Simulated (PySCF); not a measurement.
Si(Br)(OH)3 (BrH3O3Si), SMILES O[Si](O)(Br)O. Heavy atoms are numbered as in [OH:1][Si:2]([OH:3])([OH:4])[Br:5]. Hydrogens are named by the atom that carries them.

Geometry: PBE-D3(BJ)/def2-SVP. Other conformers were not sampled.

Computed with B3LYP/def2-TZVP (PySCF).

ESP charges are fitted to the potential on shells at 1.4 to 2.0 van der Waals radii. Atomic charges (e), one atom of each kind:

```csv
atom,IAO,ESP fit,Löwdin
O1 (OH),(withheld),-0.53,-0.10
Si2,(withheld),0.59,-0.40
Br5,(withheld),-0.21,0.14
H on O1,(withheld),0.40,0.19
```

Problem. What belongs in the gaps? (Estimate from the structure and the level; the computed values follow.)

Solution. 
- O1 (OH), IAO: -0.79
- Si2, IAO: 1.54
- Br5, IAO: -0.31
- H on O1, IAO: 0.38

Problem. Give the Mayer and Wiberg (Löwdin basis) orders of the bonds. (Estimate from the structure and the level; the computed values follow.)

Solution. 
```tsv
bond	Mayer	Wiberg
O1–Si2	1.22	1.67
Si2–O3	1.22	1.67
Si2–O4	1.22	1.67
Si2–Br5	1.06	1.64
```
